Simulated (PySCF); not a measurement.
Gas-phase reaction: CdCl₂ + 2 F₂ ⇌ CdF₂ + 2 ClF

Energies from PySCF, thermal terms from the rigid-rotor harmonic-oscillator model, ideal gas at 1 bar. † marks an energy on the PBE0/def2-TZVP geometry and frequencies. MP2 freezes the core. All species are closed-shell singlets. B3LYP is the form with VWN-RPA correlation. Cd: scalar-relativistic def2 core potential, no spin-orbit coupling. MP2 isn't extrapolated to the basis-set limit; its ΔH°(298 K) is -260.9 kJ in def2-SVP and -310.9 kJ in def2-TZVPP. The harmonic model lacks anharmonicity and excited electronic states, which grow with temperature; levels with a mode under 35 cm⁻¹ are left out. Soft modes under 120 cm⁻¹ make the harmonic entropy rough for CdCl₂.

```json
[
 {"level": "B3LYP/def2-TZVP†", "ΔE electronic, kJ": "-307", "ΔH°(298 K), kJ": "-309", "ΔS°(298 K), J/K": "8", "ΔG°(2500 K), kJ": "-330"},
 {"level": "HF/def2-TZVP†", "ΔE electronic, kJ": "-318", "ΔH°(298 K), kJ": "-319", "ΔS°(298 K), J/K": "8", "ΔG°(2500 K), kJ": "-341"},
 {"level": "M06-2X/def2-TZVP†", "ΔE electronic, kJ": "-315", "ΔH°(298 K), kJ": "-316", "ΔS°(298 K), J/K": "8", "ΔG°(2500 K), kJ": "-337"},
 {"level": "MP2/def2-SVP†", "ΔE electronic, kJ": "-260", "ΔH°(298 K), kJ": "-261", "ΔS°(298 K), J/K": "8", "ΔG°(2500 K), kJ": "-282"},
 {"level": "PBE0/def2-QZVP†", "ΔE electronic, kJ": "-308", "ΔH°(298 K), kJ": "-309", "ΔS°(298 K), J/K": "8", "ΔG°(2500 K), kJ": "-330"},
 {"level": "ωB97M-V/def2-TZVP†", "ΔE electronic, kJ": "-299", "ΔH°(298 K), kJ": "-300", "ΔS°(298 K), J/K": "8", "ΔG°(2500 K), kJ": "-321"}
]
```
ΔH° is lowest at HF/def2-TZVP† and highest at MP2/def2-SVP†. No reference value is set beside these.
